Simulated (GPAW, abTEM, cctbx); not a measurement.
# YSI: the scripts behind a bonding study

Short scripts, each with its output. The start was made by putting kin elements into a known structure type; the compound need not exist, or be stable, in this form.

## 1. Build the all-electron density and subtract free atoms

```text
cell
1.0
     4.168060310    0.000000000    0.000000000
    -2.084030160    3.609646110    0.000000000
     0.000000000    0.000000000    7.088811840
I Y S
1 1 1
Direct
0.000000000 0.000000000 0.798259820
0.666666670 0.333333330 0.091458490
0.333333330 0.666666670 0.249899850
```

```python
import numpy as np
from ase.io import read
from ase.units import Bohr
from gpaw import GPAW, PW, FermiDirac
from gpaw.calculator import GPAW as OldGPAW
from gpaw.mpi import serial_comm, world
from scipy.special import erfc
from scipy.spatial import cKDTree

atoms = read("cell.vasp")
atoms.calc = GPAW(mode=PW(450), xc="PBE", kpts={"size": (5, 5, 3), "gamma": True},
                 occupations=FermiDirac(0.05), maxiter=120, symmetry={"tolerance": 1e-5}, txt="scf.txt")
atoms.get_potential_energy()
rho = atoms.calc.get_all_electron_density(gridrefinement=2)
moments = atoms.get_magnetic_moments() if atoms.calc.get_number_of_spins() == 2 else np.zeros(len(atoms))
total = atoms.get_magnetic_moment() if moments.any() else 0.0
if world.rank == 0:
    free = OldGPAW(mode=PW(450), xc="PBE", txt=None, communicator=serial_comm)
    neutral = atoms.copy()
    neutral.set_initial_magnetic_moments(None)
    free.initialize(neutral)
    free.set_positions(neutral)
    drho = rho - free.get_all_electron_density(gridrefinement=2)
    # GPAW starts from confined atoms: exchange their smooth part for that of the datasets' free atoms
    h = np.stack(np.meshgrid(*[np.fft.fftfreq(n, 1 / n) for n in drho.shape], indexing="ij"), -1)
    gabs = np.linalg.norm(h @ atoms.cell.reciprocal(), axis=-1)
    tails = np.fft.fftn(free.get_pseudo_density(gridrefinement=2))
    g, form, v0 = np.linspace(0, gabs.max(), 1500), {}, 0
    for e in set(atoms.symbols):
        idx = atoms.symbols.search(e)
        d = free.setups[idx[0]].data
        r, w = d.rgd.r_g * Bohr, d.rgd.r_g**2 * d.rgd.dr_g
        j0 = np.sinc(2 * g[:, None] * r)
        smooth = sum(f * p**2 for f, p in zip(d.f_j, d.phit_jg)) + np.sqrt(4 * np.pi) * d.nct_g
        full = sum(f * p**2 for f, p in zip(d.f_j, d.phi_jg)) + np.sqrt(4 * np.pi) * d.nc_g
        phase = sum(np.exp(-2j * np.pi * h @ s) for s in atoms.get_scaled_positions()[idx])
        tails -= np.interp(gabs, g, j0 @ (smooth * w)) * phase * drho.size / atoms.get_volume()
        form[e] = j0 @ (full * w)
        v0 += 2 * np.pi / 3 * 14.3996 * (full * w * r**2).sum() * len(idx)  # V A^3
    tails *= 0.5 * erfc((gabs - 1.8) / 0.25)  # the tails differ at long wavelengths alone
    drho += np.fft.ifftn(tails).real  # crystal minus superposed spherical free atoms
    np.save("drho.npy", drho)
    dv = atoms.get_volume() / drho.size
    print("grid", drho.shape, " electrons %.3f" % (rho.sum() * dv), " moved by bonding %.3f e" % (abs(drho).sum() * dv / 2))
    pts = np.indices(drho.shape).reshape(3, -1).T / drho.shape @ atoms.cell
    shifts = (np.indices((3, 3, 3)).reshape(3, -1).T - 1) @ atoms.cell
    images = (atoms.positions[None] + shifts[:, None]).reshape(-1, 3)
    dist, idx = cKDTree(images).query(pts, k=4)
    out = drho.ravel()[dist[:, 0] > 0.5]
    print("deformation density beyond 0.5 A of the nuclei: max %.3f, min %.3f e/A^3" % (out.max(), out.min()))
    tie = dist < dist[:, :1] + 1e-4
    q = -np.bincount((idx % len(atoms))[tie], (drho.ravel()[:, None] / tie.sum(1, keepdims=True) * tie)[tie], len(atoms)) * dv
    print("atom        x       y       z   Voronoi charge  moment")
    for a, s, c, m in zip(atoms, atoms.get_scaled_positions(), q, moments):
        print("%-2s%-3d %7.4f %7.4f %7.4f %10.3f %10.2f" % (a.symbol, a.index + 1, *s, c, m))
    np.savez("free.npz", g=g, **form)
    print("mean inner potential of superposed free atoms %.3f V" % (v0 / atoms.get_volume()))
    print("total magnetic moment %.3f muB" % total)
```

```console
$ OMP_NUM_THREADS=1 mpirun -n 4 gpaw python run.py > gpaw.log
```

```text
grid (42, 42, 70)  electrons 108.000  moved by bonding 0.730 e
deformation density beyond 0.5 A of the nuclei: max 0.120, min -0.084 e/A^3
atom        x       y       z   Voronoi charge  moment
I 1    0.0000  0.0000  0.7983     -0.034       0.00
Y 2    0.6667  0.3333  0.0915      0.369       0.00
S 3    0.3333  0.6667  0.2499     -0.335       0.00
mean inner potential of superposed free atoms 12.638 V
total magnetic moment 0.000 muB
```

Time: 6.4 s on 4 cores of Arm Neoverse V1 (shared host), peak memory 0.75 GiB.

## 2. Fourier-transform the difference

```python
from cctbx import adptbx, crystal, miller, xray
from cctbx.eltbx import tiny_pse
import numpy as np

cs = crystal.symmetry(unit_cell=(4.1681, 4.1681, 7.0888, 90, 90, 120), space_group_symbol='Hall: P 3 -2"')  # P3m1
atoms = [  # label, site, U (iso, or U11 U22 U33 U12 U13 U23 in A^2), occupancy
    ("I1", (0, 0, 0.79826), 0.0000, 1),
    ("Y1", (2/3, 1/3, 0.09146), 0.0000, 1),
    ("S1", (1/3, 2/3, 0.2499), 0.0000, 1),
]
xs = xray.structure(crystal_symmetry=cs)
for label, site, u, occ in atoms:
    u = adptbx.u_cif_as_u_star(cs.unit_cell(), u) if isinstance(u, tuple) else u
    xs.add_scatterer(xray.scatterer(label, site=site, u=u, occupancy=occ))
xs.scattering_type_registry(table="wk1995")
drho = np.load("drho.npy")
T = np.array([[1, 0, 0], [0, 1, 0], [0, 0, 1]])  # conventional axes in terms of the primitive ones
dF = np.fft.ifftn(drho) * 106.65275  # electrons a conventional cell, indexed by primitive hkl
ms = miller.build_set(cs, anomalous_flag=False, d_min=0.9).sort("resolution")
iam = ms.structure_factors_from_scatterers(xs, algorithm="direct").f_calc()
p1 = xs.expand_to_p1()
z = np.array([tiny_pse.table(sc.scattering_type).atomic_number() for sc in p1.scatterers()])
x = np.array(p1.sites_frac())
free = np.load("free.npz")
print("static structure factors of the conventional cell: F in electrons, V (Mott-Bethe) in volts")
print("   h  k  l      d  |F| table  |F| free   |F| DFT   change   |V| free  |V| DFT  change %")
for h, d, table in list(zip(ms.indices(), ms.d_spacings().data(), iam.data()))[:16]:
    df = dF[tuple(np.rint(np.linalg.solve(T, h)).astype(int))]
    phase = np.exp(2j * np.pi * x @ h)
    f = sum(np.interp(1 / d, free["g"], free[sc.scattering_type]) * p for sc, p in zip(p1.scatterers(), phase))
    fz = (z * phase).sum()
    c = 14.3996 * d * d / (np.pi * cs.unit_cell().volume())
    v0, v1 = abs(fz - f) * c, abs(fz - f - df) * c
    print("%4d%3d%3d %7.4f %9.3f %9.3f %9.3f %8.3f %9.3f %8.3f %8s" % (h + (d, abs(table), abs(f), abs(f + df), abs(f + df) - abs(f), v0, v1, "%.1f" % (100 * (v1 / v0 - 1)) if v0 > 0.02 else "-")))
```

```console
$ python run.py
```

```text
static structure factors of the conventional cell: F in electrons, V (Mott-Bethe) in volts
   h  k  l      d  |F| table  |F| free   |F| DFT   change   |V| free  |V| DFT  change %
   0  0  1  7.0888    48.114    48.143    48.173    0.030     5.121    4.953     -3.3
   1  0  0  3.6097    29.296    29.311    29.104   -0.206     1.719    1.850      7.6
   0  0  2  3.5444    37.522    37.539    37.755    0.216     3.466    3.351     -3.3
   1  0  1  3.2167    82.168    82.219    82.331    0.112     6.862    6.805     -0.8
   1  0 -1  3.2167    34.946    34.968    35.143    0.174     2.759    2.674     -3.1
   1  0  2  2.5290    59.897    59.922    60.117    0.195     4.647    4.592     -1.2
   1  0 -2  2.5290    62.452    62.449    62.306   -0.143     4.034    4.075      1.0
   0  0  3  2.3629    58.187    58.182    58.210    0.028     3.549    3.539     -0.3
   1  1  0  2.0841    78.974    79.002    78.880   -0.122     5.413    5.435      0.4
   1  1  1  1.9994    37.672    37.671    37.664   -0.007     2.227    2.231      0.1
   1  0  3  1.9770    19.135    19.159    19.097   -0.062     1.479    1.483      0.3
   1  0 -3  1.9770    62.592    62.622    62.525   -0.096     4.193    4.209      0.4
   2  0  0  1.8048    24.915    24.910    24.977    0.067     1.044    1.034     -0.9
   1  1  2  1.7965    29.454    29.480    29.389   -0.091     2.004    2.017      0.6
   0  0  4  1.7722    55.656    55.672    55.542   -0.130     3.185    3.203      0.6
   2  0 -1  1.7490    67.471    67.494    67.327   -0.167     3.968    3.991      0.6
```

Time: 0.27 s on 1 core of Arm Neoverse V1 (shared host), peak memory 0.08 GiB.

## 3. Rock the beam across one reflection

```python
import abtem
import numpy as np
from ase.build import make_supercell
from ase.io import read

abtem.config.set({"dask.lazy": False, "fft": "fftw", "diagnostics.progress_bar": False})
M = [[0, 0, -1], [1, 2, 0], [1, 0, 0]]  # rows: x, y and beam direction in the primitive cell's axes
unit = make_supercell(read("cell.vasp"), M)
unit.set_cell(list(unit.cell.lengths()) + [90, 90, 90], scale_atoms=True)
unit.positions[:, 2] += 1.0420  # keeps atomic planes off the slice boundaries
unit.wrap()
slab = unit * (1, 1, 168)
print(slab.get_chemical_formula(), "| box %.2f x %.2f x %.2f A" % tuple(slab.cell.lengths()))

# change of the potential by bonding, from the DFT deformation density (Poisson's equation term by term)
drho = np.load("drho.npy")
prim = read("cell.vasp")
h = np.stack(np.meshgrid(*[np.fft.fftfreq(n, 1 / n) for n in drho.shape], indexing="ij"), -1).reshape(-1, 3).astype(int)
g2 = ((h @ prim.cell.reciprocal()) ** 2).sum(1)
keep = (g2 > 0) & (g2 < 2.5**2)
shape = (158, 161, 24)
vg = np.zeros(shape, complex)
hm = h[keep] @ np.array(M).T
move = np.exp(-2j * np.pi * hm[:, 2] * (1.0420 / unit.cell[2, 2] - 0.5 / shape[2]))  # the same shift, sampled at mid-points
vg[tuple(hm.T % np.array(shape)[:, None])] = -14.3996 / np.pi * (np.fft.fftn(drho).ravel() / drho.size)[keep] / g2[keep] * move
dV = np.fft.ifftn(vg).real * vg.size
dV = dV.reshape(158, 161, 2, 12).mean(3) * unit.cell[2, 2] / 2  # V A, projected in each slice
dV = np.tile(dV.transpose(2, 0, 1), (168, 1, 1))


def build(atoms):
    p = abtem.Potential(atoms, gpts=(158, 161), slice_thickness=[slab.cell[2, 2] / 336] * 336,
                        parametrization="lobato", projection="infinite", exit_planes=84).build()
    p.array[:] += BONDING * dV
    return p


def potentials():
    yield build(slab)  # atoms at rest


for label, BONDING in (("IAM", 0.0), ("DFT", 1.0)):
    print("=====", label)
    potential = build(slab)
    print("grid", potential.gpts, "slices", potential.num_slices)
    thickness = potential.exit_thicknesses
    h = np.array(M) @ np.linalg.solve(np.array([[1, 0, 0], [0, 1, 0], [0, 0, 1]]), [0, 0, 1])
    ix, iy = round(h[0]) * 1, round(h[1]) * 1
    gxy = h[:2] / unit.cell.lengths()[:2]
    along = gxy / np.hypot(*gxy)
    across = np.array([-along[1], along[0]])
    bragg = 500 * abtem.PlaneWave(energy=300000).wavelength * np.hypot(*gxy)
    print("Bragg angle %.3f mrad; beam tilted 55 mrad off the zone axis across the row" % bragg)
    print("dark-field intensity of 0 0 1 against tilt along the row, in Bragg angles")
    print("  t (A)" + "".join("%8.2f" % s for s in [0.2, 0.4, 0.6, 0.8, 1.0, 1.2, 1.4, 1.6, 1.8, 2.0, 2.2, 2.4, 2.6]))
    rows = []
    row = [(n * ix, n * iy) for n in range(-8, 9)]
    for s in [0.2, 0.4, 0.6, 0.8, 1.0, 1.2, 1.4, 1.6, 1.8, 2.0, 2.2, 2.4, 2.6]:
        tilt = -s * bragg * along + 55 * across
        dp = abtem.PlaneWave(energy=300000, tilt=tuple(tilt)).multislice(potential).diffraction_patterns(max_angle="valid").array
        rows.append(dp[:, dp.shape[1] // 2 + ix, dp.shape[2] // 2 + iy])
        if s == 1.0:
            cx, cy = dp.shape[1] // 2, dp.shape[2] // 2
            share = sum(dp[:, cx + i, cy + j] for i, j in row if abs(i) < cx and abs(j) < cy) / dp.sum(axis=(1, 2))
            total = dp.sum(axis=(1, 2))
    for t, a in list(zip(thickness, np.array(rows).T))[1:]:
        print("%7.1f" % t + "".join("%8.4f" % v for v in a))
    print("at the Bragg tilt, share in the row:", share[1:].round(3).tolist(), "total:", total[1:].round(3).tolist())
```

```console
$ python run.py
```

```text
I336S336Y336 | box 7.09 x 7.22 x 700.23 A
===== IAM
grid (158, 161) slices 336
Bragg angle 1.389 mrad; beam tilted 55 mrad off the zone axis across the row
dark-field intensity of 0 0 1 against tilt along the row, in Bragg angles
  t (A)    0.20    0.40    0.60    0.80    1.00    1.20    1.40    1.60    1.80    2.00    2.20    2.40    2.60
  175.1  0.1019  0.1012  0.1005  0.0998  0.0992  0.0986  0.0981  0.0977  0.0975  0.0976  0.0980  0.0987  0.0999
  350.1  0.0120  0.0157  0.0199  0.0236  0.0262  0.0271  0.0261  0.0234  0.0189  0.0136  0.0096  0.0085  0.0106
  525.2  0.0807  0.0752  0.0776  0.0798  0.0841  0.0878  0.0966  0.1072  0.1108  0.1027  0.0906  0.0903  0.1252
  700.2  0.1275  0.0855  0.0649  0.0381  0.0207  0.0164  0.0372  0.1043  0.2024  0.2914  0.3552  0.3725  0.3207
at the Bragg tilt, share in the row: [0.8130000233650208, 0.6159999966621399, 0.5699999928474426, 0.6259999871253967] total: [0.996999979019165, 0.9959999918937683, 0.9929999709129333, 0.9900000095367432]
===== DFT
grid (158, 161) slices 336
Bragg angle 1.389 mrad; beam tilted 55 mrad off the zone axis across the row
dark-field intensity of 0 0 1 against tilt along the row, in Bragg angles
  t (A)    0.20    0.40    0.60    0.80    1.00    1.20    1.40    1.60    1.80    2.00    2.20    2.40    2.60
  175.1  0.0921  0.0915  0.0910  0.0904  0.0899  0.0893  0.0889  0.0885  0.0884  0.0884  0.0888  0.0895  0.0906
  350.1  0.0140  0.0176  0.0216  0.0251  0.0276  0.0286  0.0279  0.0256  0.0214  0.0165  0.0126  0.0113  0.0129
  525.2  0.0491  0.0436  0.0459  0.0482  0.0508  0.0524  0.0586  0.0671  0.0708  0.0662  0.0595  0.0631  0.0966
  700.2  0.1012  0.0727  0.0643  0.0444  0.0286  0.0232  0.0364  0.0903  0.1700  0.2450  0.3086  0.3391  0.3006
at the Bragg tilt, share in the row: [0.8140000104904175, 0.6140000224113464, 0.5640000104904175, 0.6240000128746033] total: [0.996999979019165, 0.9959999918937683, 0.9929999709129333, 0.9900000095367432]
```

Time: 46 s.

[Outputs are excerpts: Python notices, other lines and further rows are left out; steps that failed or that the build refused (PBEsol, TPSS) are not shown.]

[Logs are printed without paths, hosts, clocks, repeated set-up lines and the standing remarks that a program may print on its own settings, such as how far it seeks lower states.]
